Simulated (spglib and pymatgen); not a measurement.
**Li6MgBr8 in Fm-3m**

Space group Fm-3m (No. 225); a = b = c = 10.9184 Å, α = β = γ = 90.00°

```json
[
 {"atom": "Li", "site": "24d", "symmetry": "m.mm", "x": "0.0000", "y": "0.2500", "z": "0.2500"},
 {"atom": "Mg", "site": "4a", "symmetry": "m-3m", "x": "0.0000", "y": "0.0000", "z": "0.0000"},
 {"atom": "Br", "site": "8c", "symmetry": "-43m", "x": "0.2500", "y": "0.2500", "z": "0.2500"},
 {"atom": "Br", "site": "24e", "symmetry": "4m.m", "x": "0.0000", "y": "0.0000", "z": "0.2445"}
]
```

How many optical modes are there at Γ, of which symmetry, and which show in IR and Raman spectra?

Point group m-3m, 15 atoms in the primitive cell, 45 modes. Γ = A1g + Eg + T1g + 2T2g + A2u + Eu + 7T1u + 3T2u. Acoustic: T1u. IR active: 6T1u. Raman active: A1g + Eg + 2T2g. Silent: T1g + A2u + Eu + 3T2u. (Labels as in phonopy's character tables, standard setting.)

The structure is the DFT-relaxed one (GGA, GGA+U or r2SCAN) of Materials Project entry mp-29008. Analysis: spglib and pymatgen, 0.01 Å.
